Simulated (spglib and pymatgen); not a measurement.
Hf(Te₄Cl₃)₂: one structure

```cif
data_Cl12Hf2Te16
_chemical_formula_sum 'Hf2 Te16 Cl12'
_space_group_name_H-M_alt 'P-1'
_space_group_IT_number 2
_space_group_name_Hall '-P 1'
_cell_length_a 7.32327
_cell_length_b 9.00443
_cell_length_c 16.99776
_cell_angle_alpha 103.948
_cell_angle_beta 100.106
_cell_angle_gamma 93.664
loop_
_atom_site_label
_atom_site_type_symbol
_atom_site_symmetry_multiplicity
_atom_site_Wyckoff_symbol
_atom_site_fract_x
_atom_site_fract_y
_atom_site_fract_z
_atom_site_occupancy
Hf1 Hf 1 b 0.00000 0.00000 0.50000 1
Hf2 Hf 1 a 0.00000 0.00000 0.00000 1
Te1 Te 2 i 0.45930 0.28690 0.40160 1
Te2 Te 2 i 0.76500 0.33370 0.32970 1
Te3 Te 2 i 0.20990 0.44790 0.22190 1
Te4 Te 2 i 0.54890 0.27620 0.17390 1
Te5 Te 2 i 0.35330 0.57200 0.39090 1
Te6 Te 2 i 0.71490 0.49990 0.11150 1
Te7 Te 2 i 0.28500 0.70350 0.16300 1
Te8 Te 2 i 0.34130 0.25120 0.76840 1
Cl1 Cl 2 i 0.09570 0.88650 0.36920 1
Cl2 Cl 2 i 0.32430 0.01580 0.57550 1
Cl3 Cl 2 i 0.06910 0.26250 0.48220 1
Cl4 Cl 2 i 0.00490 0.06150 0.14840 1
Cl5 Cl 2 i 0.30200 0.89370 0.02390 1
Cl6 Cl 2 i 0.16500 0.25870 0.01530 1
```

### Question
Which lines does a powder of this crystal give with Fe Kα radiation (λ = 1.93735 Å)?

### Answer
Simulated powder pattern, Fe Kα, λ = 1.93735 Å (kinematic, ideal powder, no thermal factors, no anomalous dispersion; the 30 strongest lines at most, above 1 %, up to 2θ = 90°):

```csv
2θ (°),I/Imax (%),hkl
12.81,53,(010)
16.23,31,(0 -1 2)
18.65,29,(-1 0 2)
19.04,25,(1 -1 0)
21.14,100,(012)
21.27,85,(110)
21.62,45,(1 1 -2)
22.78,28,(102)
23.71,27,(-1 1 2)
25.94,47,(0 -2 2)
27.41,32,(0 -1 4)
28.68,57,(1 -2 0)
31.72,60,(-2 0 2)
32.19,44,(1 2 -3)
32.62,44,(2 -1 0)
34.05,30,(-1 1 4)
34.60,51,(104)
34.85,24,(005)
35.36,23,(210)
36.70,34,(2 -1 2)
40.17,45,(114)
41.87,32,(1 3 -2)
41.97,32,(-1 0 6)
42.63,27,(1 3 -3)
47.93,25,(2 -2 4)+(2 -3 0)
52.73,31,(1 -4 2)
53.55,27,(116)
53.57,29,(-3 2 2)
54.09,25,(1 -3 6)+(2 -3 4)
59.11,25,(2 1 -8)
```

The structure is the DFT-relaxed one (GGA, GGA+U or r2SCAN) of Materials Project entry mp-29708. (spglib and pymatgen; tolerance 0.01 Å.)
